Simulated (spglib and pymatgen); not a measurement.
**KYP$_{2}$O$_{7}$ in Cmcm**

Space group Cmcm (No. 63); a = 5.727 Å, b = 9.188 Å, c = 12.137 Å, α = 90.00°, β = 90.00°, γ = 90.00°

| atom | site | symmetry | x | y | z |
|---|---|---|---|---|---|
| K | 4c | m2m | 0.0000 | 0.3040 | 0.2500 |
| Y | 4a | 2/m.. | 0.0000 | 0.0000 | 0.0000 |
| P | 8f | m.. | 0.0000 | 0.6431 | 0.1292 |
| O | 16h | 1 | 0.2805 | 0.0518 | 0.1243 |
| O | 8f | m.. | 0.0000 | 0.2302 | 0.5514 |
| O | 4c | m2m | 0.0000 | 0.7197 | 0.2500 |

**Question.** Do the factor-group analysis of the Γ-point phonons.

**Answer.** Point group mmm, 22 atoms in the primitive cell, 66 modes. Γ = 9Ag + 7B1g + 5B2g + 9B3g + 6Au + 11B1u + 11B2u + 8B3u. Acoustic: B1u + B2u + B3u. IR active: 10B1u + 10B2u + 7B3u. Raman active: 9Ag + 7B1g + 5B2g + 9B3g. Silent: 6Au. (Labels as in phonopy's character tables, standard setting.)

The structure is the DFT-relaxed one (GGA, GGA+U or r2SCAN) of Materials Project entry mp-561141. By spglib and pymatgen, symprec 0.01 Å.
